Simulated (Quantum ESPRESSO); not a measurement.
Cs₂NaSbI₆, space group Fm-3m (No. 225):

```yaml
crystal:
  lattice:
    - [0.00000, 6.20207, 6.20207]
    - [6.20207, 0.00000, 6.20207]
    - [6.20207, 6.20207, 0.00000]
  atoms:
    - { symbol: Cs, position: [0.75000, 0.75000, 0.75000] }
    - { symbol: Cs, position: [0.25000, 0.25000, 0.25000] }
    - { symbol: Na, position: [0.50000, 0.50000, 0.50000] }
    - { symbol: Sb, position: [0.00000, 0.00000, 0.00000] }
    - { symbol: I, position: [0.75562, 0.24438, 0.24438] }
    - { symbol: I, position: [0.24438, 0.75562, 0.75562] }
    - { symbol: I, position: [0.24438, 0.75562, 0.24438] }
    - { symbol: I, position: [0.75562, 0.24438, 0.75562] }
    - { symbol: I, position: [0.24438, 0.24438, 0.75562] }
    - { symbol: I, position: [0.75562, 0.75562, 0.24438] }
```
The geometry is a computed Materials Project entry, not a measured one. It is Cs2NaSbI6 in Fm-3m; whether this form has been observed was not checked. Stability against distortions was not tested.

```json
[
 {"site": "Cs", "Wyckoff letter": "c", "site symmetry": "-43m"},
 {"site": "Na", "Wyckoff letter": "b", "site symmetry": "m-3m"},
 {"site": "Sb", "Wyckoff letter": "a", "site symmetry": "m-3m"},
 {"site": "I", "Wyckoff letter": "e", "site symmetry": "4mm"}
]
```

Cores are frozen. I had no test against all-electron runs. Spin–orbit coupling is left out, a limit on I.

Problem. Where does symmetry force the field gradient to vanish or to be axial, and what does PBE PAW (JTH datasets; density from pw.x of a modified build of Quantum ESPRESSO, gradients reconstructed from it by a script) give?

Solution. 
| site | by symmetry | Vzz (a.u.) | η_Q |
|---|---|---|---|
| Cs | vanishes (cubic site) | 0 | – |
| Na | vanishes (cubic site) | 0 | – |
| Sb | vanishes (cubic site) | 0 | – |
| I | axial, η = 0 (an axis of order 3 or more) | 4.307 | 0.00 |
